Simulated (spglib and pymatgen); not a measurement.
```cif
data_Cu4Te8
_chemical_formula_sum 'Cu4 Te8'
_space_group_name_H-M_alt 'P 1'
_space_group_IT_number 1
_cell_length_a 6.63828
_cell_length_b 6.63828
_cell_length_c 6.63828
_cell_angle_alpha 90.000
_cell_angle_beta 90.000
_cell_angle_gamma 90.000
loop_
_space_group_symop_operation_xyz
  'x, y, z'
loop_
_atom_site_label
_atom_site_type_symbol
_atom_site_fract_x
_atom_site_fract_y
_atom_site_fract_z
_atom_site_occupancy
Cu1 Cu 0.50000 0.50000 0.00000 1
Cu2 Cu 0.00000 0.50000 0.50000 1
Cu3 Cu 0.00000 0.00000 0.00000 1
Cu4 Cu 0.50000 0.00000 0.50000 1
Te1 Te 0.12029 0.87971 0.37971 1
Te2 Te 0.87971 0.12029 0.62029 1
Te3 Te 0.37971 0.12029 0.87971 1
Te4 Te 0.62029 0.87971 0.12029 1
Te5 Te 0.62029 0.62029 0.62029 1
Te6 Te 0.37971 0.37971 0.37971 1
Te7 Te 0.87971 0.37971 0.12029 1
Te8 Te 0.12029 0.62029 0.87971 1
```

Q: Find the space group, the conventional cell and the occupied Wyckoff positions.

A: Cubic, point group m-3, Pearson symbol cP12; the primitive cell holds 12 atoms. Sites, in one of the equivalent choices of origin:

Space group Pa-3 (No. 205); a = b = c = 6.6383 Å, α = β = γ = 90.00°

```
atom  site  symmetry       x       y       z
----  ----  --------  ------  ------  ------
Cu      4a      .-3.  0.0000  0.0000  0.0000
Te      8c       .3.  0.3797  0.3797  0.3797
```

The structure is the DFT-relaxed one (GGA, GGA+U or r2SCAN) of Materials Project entry mp-1103235. (spglib and pymatgen; tolerance 0.01 Å.)
